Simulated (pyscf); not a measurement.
H₃Si–SiH₂–SiH₂–SiH₃ + HF → F–SiH₂–SiH₃ + H₃Si–SiH₃ (four-centre exchange; singlet surface; Si–Si, F–H broken, F–Si, H–Si formed). PySCF, gas phase, ωB97X-D3(BJ)/def2-SVP geometries. Rate constants from transition-state theory, ωB97M-D3(BJ)/def2-TZVP energies (ideal gas, 1 atm, RRHO with modes under 100 cm⁻¹ raised to 100, one conformer, R ln 2 for chiral ones without a mode under 150 cm⁻¹; no tunnelling), k in cm³ molecule⁻¹ s⁻¹.

```
T (K)  1000/T  log10 k
-----  ------  -------
298     3.354   -38.59
600     1.667   -25.86
900     1.111   -21.52
1200    0.833        ?
```

### Question
Fit an Arrhenius line to the three values, give the activation energy, and predict k at 1200 K.

### Answer
Least squares gives log10 k = -13.13 − 7.60 × 1000/T, so Ea = 7.60 × ln 10 × 1.987 = 34.8 kcal/mol, against an electronic barrier of 34.7. At 1200 K the line gives -19.46; the computed value is -19.25 (ΔG‡ = 76.1 kcal/mol), a factor 1.6 over the line, since the plot is curved. At the saddle there is also a short H–Si contact that neither side keeps. This is the saddle that the search found; another between the same sides may lie lower.
